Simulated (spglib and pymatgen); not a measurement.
Consider the following.

```cif
data_O8V4
_chemical_formula_sum 'V4 O8'
_space_group_name_H-M_alt 'P 1'
_space_group_IT_number 1
_cell_length_a 5.44574
_cell_length_b 5.44574
_cell_length_c 4.61855
_cell_angle_alpha 90.854
_cell_angle_beta 90.854
_cell_angle_gamma 65.918
loop_
_space_group_symop_operation_xyz
  'x, y, z'
loop_
_atom_site_label
_atom_site_type_symbol
_atom_site_fract_x
_atom_site_fract_y
_atom_site_fract_z
_atom_site_occupancy
V1 V 0.73142 0.26858 0.00000 1
V2 V 0.26858 0.73142 0.00000 1
V3 V 0.76526 0.76526 0.47546 1
V4 V 0.23474 0.23474 0.52454 1
O1 O 0.90158 0.90158 0.19147 1
O2 O 0.09842 0.09842 0.80853 1
O3 O 0.59926 0.10142 0.69578 1
O4 O 0.40074 0.89858 0.30422 1
O5 O 0.89858 0.40074 0.30422 1
O6 O 0.10142 0.59926 0.69578 1
O7 O 0.60275 0.60275 0.80020 1
O8 O 0.39725 0.39725 0.19980 1
```

Task: What is the symmetry of this crystal? Give space group, standard cell and sites.

Result: Monoclinic, point group 2/m, Pearson symbol mS24; the primitive cell holds 12 atoms. Sites, in one of the equivalent choices of origin:

Space group C2/m (No. 12); a = 9.139 Å, b = 5.925 Å, c = 4.619 Å, α = 90.00°, β = 91.02°, γ = 90.00°

| atom | site | symmetry | x | y | z |
|---|---|---|---|---|---|
| V | 4g | 2 | 0.0000 | 0.2686 | 0.0000 |
| V | 4i | m | 0.2347 | 0.0000 | 0.5245 |
| O | 4i | m | 0.0984 | 0.0000 | 0.8085 |
| O | 8j | 1 | 0.1497 | 0.2511 | 0.3042 |
| O | 4i | m | 0.3972 | 0.0000 | 0.1998 |

The structure is the DFT-relaxed one (GGA, GGA+U or r2SCAN) of Materials Project entry mp-1100908. (spglib and pymatgen; tolerance 0.01 Å.)
